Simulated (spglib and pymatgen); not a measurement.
```
CELL_PARAMETERS angstrom
     -1.79266     1.79266     5.14623
      1.79266    -1.79266     5.14623
      1.79266     1.79266    -5.14623
ATOMIC_POSITIONS crystal
  Gd 0.00000 0.00000 0.00000
  Ni 0.75000 0.25000 0.50000
  Ni 0.25000 0.75000 0.50000
  B  0.35472 0.35472 0.00000
  B  0.64528 0.64528 0.00000
  C  0.50000 0.50000 0.00000
```

Task: Write the same structure as an XYZ file.

Result: 
```xyz
6
Lattice="-1.7927 1.7927 5.1462 1.7927 -1.7927 5.1462 1.7927 1.7927 -5.1462" Properties=species:S:1:pos:R:3 pbc="T T T"
Gd     0.0000     0.0000     0.0000
Ni     0.0000     1.7927     2.5731
Ni     1.7927     0.0000     2.5731
B      0.0000     0.0000     3.6509
B      0.0000     0.0000     6.6415
C      0.0000     0.0000     5.1462
```

Structure: Materials Project mp-20728, relaxed with DFT. (spglib and pymatgen; tolerance 0.01 Å.)
